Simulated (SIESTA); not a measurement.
A self-consistent single point of CuI (P1, 2 atoms in the cell) with SIESTA.

Computed with GGA PBE with spin-orbit coupling, numerical atomic orbitals DZP, PseudoDojo PBE fully relativistic norm-conserving potentials (rewritten from UPF to PSML) (SIESTA).

```
CuI
1.0
    0.00000     3.02500     3.02500
    3.02500     0.00000     3.02500
    3.02500     3.02500     0.00000
Cu I
1 1
Cartesian
  0.00552   0.01221   0.01434
  1.50698   1.50029   1.49816
```

Reference input (self-consistent single point, DFT, GGA PBE, numerical atomic orbitals DZP, PseudoDojo PBE standard norm-conserving potentials (rewritten from UPF to PSML)): XC.functional = GGA; XC.authors = PBE; potentials = PseudoDojo PBE standard; PAO.BasisSize = DZP; PAO.EnergyShift = 0.005 Ry; MeshCutoff = 400 Ry; kgrid.MonkhorstPack = 6 6 6; OccupationFunction = FD; ElectronicTemperature = 10 meV; MaxSCFIterations = 150; SCF.Mixer.Method = Pulay; SCF.Mixer.Weight = 0.2. This run's input differs from it in these lines:

```diff
@@ -1,2 +1,2 @@
-# files in the folder: Cu.psml I.psml (PseudoDojo PBE standard)
+# files in the folder: Cu.psml I.psml (PseudoDojo PBE fully relativistic)
 SystemName  CuI
@@ -34,2 +34,7 @@
 ElectronicTemperature        10.0 meV
+Spin                         spin-orbit
+%block DM.InitSpin
+  1 0.00 0.00 0.00
+  2 0.00 0.00 0.00
+%endblock DM.InitSpin
```

Log, with long lists cut:

```
        iscf     Eharris(eV)        E_KS(eV)     FreeEng(eV)     dDmax    Ef(eV) dHmax(eV)
   scf:    1    -5416.773909    -5479.645955    -5479.647199  0.553695  0.418489 39.791874
     spin moment: {S} , |S| = {   -0.00000   -0.00000   -0.00000 }     0.00000
   scf:    2    -5511.084193    -5508.935022    -5508.935022  0.757269 -2.403162  3.423867
     spin moment: {S} , |S| = {   -0.00000   -0.00000    0.00000 }     0.00000
   scf:    3    -5509.218100    -5509.097972    -5509.097972  0.035860 -2.227089  1.397342
     spin moment: {S} , |S| = {    0.00000    0.00000    0.00000 }     0.00000
   [... lines left out ...]
mix: Pulay -- inversion failed, > SVD [rank/size] 4 / 7
   scf:    9    -5509.137845    -5509.137843    -5509.137843  0.000129 -2.238406  0.000953
     spin moment: {S} , |S| = {    0.00000    0.00000    0.00000 }     0.00000
mix: Pulay -- inversion failed, > SVD [rank/size] 4 / 7
   scf:   10    -5509.137843    -5509.137843    -5509.137843  0.000015 -2.238306  0.001828
     spin moment: {S} , |S| = {   -0.00000    0.00000   -0.00000 }     0.00000
   scf:   11    -5509.137842    -5509.137843    -5509.137843  0.000034 -2.238524  0.000079
     spin moment: {S} , |S| = {    0.00000    0.00000   -0.00000 }     0.00000
SCF Convergence by DM+H criterion
max |DM_out - DM_in|         :     0.0000343975
max |H_out - H_in|      (eV) :     0.0000794294
SCF cycle converged after 11 iterations

Using DM_out to compute the final energy and forces

siesta: E_KS(eV) =            -5509.1378

siesta: E_KS - E_eggbox =     -5509.1378

siesta: Atomic forces (eV/Ang):
     1   -0.051487   -0.094848   -0.109675
     2    0.050662    0.095185    0.110411
   Tot   -0.000825    0.000338    0.000736
   Max    0.110411
   Res    0.088969    sqrt( Sum f_i^2 / 3N )
   Max    0.110411    constrained

Stress tensor Voigt[x,y,z,yz,xz,xy] (kbar):      -18.31      -18.20      -18.15       -2.05       -4.01       -4.66
(Free)E + p*V (eV/cell)    -5508.5083
Target enthalpy (eV/cell)    -5509.1378

siesta: Program's energy decomposition (eV):
siesta: Enl(+so)=      -861.302631
   [... lines left out ...]
siesta: FreeEng =     -5509.137843
   [... lines left out ...]
siesta:    -0.011430   -0.002911   -0.002503
siesta:    -0.002911   -0.011357   -0.001282
siesta:    -0.002503   -0.001282   -0.011326

siesta: Cell volume =         55.361281 Ang**3

siesta: Pressure (static):
siesta:                Solid            Molecule  Units
siesta:           0.00012385          0.00009884  Ry/Bohr**3
siesta:           0.01137094          0.00907473  eV/Ang**3
siesta:          18.21825761         14.53932021  kBar
```

The run converged in 11 iterations. Against the reference run the pressure hardly changes (1.79 to 1.82 GPa), the largest force hardly changes (0.155 to 0.154 eV/Å) and the gap on the mesh goes from 1.955 to 1.782 eV.

The starting cell has typed, rounded lattice constants, without a prior relaxation at this level. Its atoms were displaced at random from the sites of space group no. 216. Values carry the incompleteness of an atom-centred basis.
